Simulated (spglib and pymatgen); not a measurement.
Er(BIr)₄: a form to analyse

```
CELL_PARAMETERS angstrom
      5.37565     0.00000     0.00000
      0.00000     5.37565     0.00000
      0.00000     0.00000     7.41910
ATOMIC_POSITIONS crystal
  Er 0.00000 0.00000 0.00000
  Er 0.50000 0.50000 0.50000
  B  0.82709 0.50000 0.15358
  B  0.00000 0.32709 0.65358
  B  0.17291 0.50000 0.15358
  B  0.00000 0.67291 0.65358
  B  0.32709 0.00000 0.34642
  B  0.50000 0.17291 0.84642
  B  0.67291 0.00000 0.34642
  B  0.50000 0.82709 0.84642
  Ir 0.25116 0.50000 0.85533
  Ir 0.00000 0.75116 0.35533
  Ir 0.74884 0.50000 0.85533
  Ir 0.00000 0.24884 0.35533
  Ir 0.75116 0.00000 0.64467
  Ir 0.50000 0.74884 0.14467
  Ir 0.24884 0.00000 0.64467
  Ir 0.50000 0.25116 0.14467
```

### Question
Write the same structure as an XYZ file.

### Answer

```xyz
18
Lattice="5.3757 0.0000 0.0000 0.0000 5.3757 0.0000 0.0000 0.0000 7.4191" Properties=species:S:1:pos:R:3 pbc="T T T"
Er     0.0000     0.0000     0.0000
Er     2.6878     2.6878     3.7096
B      4.4461     2.6878     1.1394
B      0.0000     1.7583     4.8490
B      0.9295     2.6878     1.1394
B      0.0000     3.6173     4.8490
B      1.7583     0.0000     2.5701
B      2.6878     0.9295     6.2797
B      3.6173     0.0000     2.5701
B      2.6878     4.4461     6.2797
Ir     1.3501     2.6878     6.3458
Ir     0.0000     4.0380     2.6362
Ir     4.0255     2.6878     6.3458
Ir     0.0000     1.3377     2.6362
Ir     4.0380     0.0000     4.7829
Ir     2.6878     4.0255     1.0733
Ir     1.3377     0.0000     4.7829
Ir     2.6878     1.3501     1.0733
```

The structure is the DFT-relaxed one (GGA, GGA+U or r2SCAN) of Materials Project entry mp-1189046. Analysis: spglib and pymatgen, 0.01 Å.
